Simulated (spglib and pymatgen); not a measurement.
Space group I4/mmm (No. 139); a = 4.2240 Å, b = 4.2240 Å, c = 9.8191 Å, α = 90.00°, β = 90.00°, γ = 90.00°

```
atom  site  symmetry       x       y       z
----  ----  --------  ------  ------  ------
Yb      2a     4/mmm  0.0000  0.0000  0.0000
Si      4e       4mm  0.0000  0.0000  0.3798
Pd      4d      -4m2  0.0000  0.5000  0.2500
```

Task: List the strongest reflections for Cu Kα1 radiation (λ = 1.54056 Å).

Result: Simulated powder pattern, Cu Kα1, λ = 1.54056 Å (kinematic, ideal powder, no thermal factors, no anomalous dispersion; the 30 strongest lines at most, above 1 %, up to 2θ = 90°):

| 2θ (°) | d (Å) | I/Imax (%) | hkl |
|---|---|---|---|
| 18.05 | 4.910 | 2.0 | (002) |
| 22.90 | 3.880 | 31 | (101) |
| 34.64 | 2.587 | 29 | (103) |
| 35.14 | 2.552 | 100 | (112) |
| 36.58 | 2.455 | 16 | (004) |
| 42.78 | 2.112 | 37 | (200) |
| 47.93 | 1.896 | 2.3 | (114) |
| 49.07 | 1.855 | 9.1 | (211) |
| 51.26 | 1.781 | 11 | (105) |
| 56.17 | 1.636 | 15 | (213) |
| 57.52 | 1.601 | 17 | (204) |
| 62.10 | 1.493 | 12 | (220) |
| 64.92 | 1.435 | 15 | (116) |
| 67.10 | 1.394 | 1.8 | (301) |
| 68.91 | 1.361 | 8.7 | (215) |
| 70.71 | 1.331 | 1.8 | (107) |
| 73.10 | 1.293 | 3.4 | (303) |
| 73.40 | 1.289 | 22 | (312) |
| 74.28 | 1.276 | 7.8 | (224) |
| 77.74 | 1.227 | 3.1 | (008) |
| 82.93 | 1.163 | 2.0 | (321) |
| 84.62 | 1.144 | 2.6 | (305) |
| 86.31 | 1.126 | 2.2 | (217) |
| 88.59 | 1.103 | 4.3 | (323) |

Coordinates from mp-4633 of the Materials Project (computed, not measured). Worked out with spglib and pymatgen to 0.01 Å.
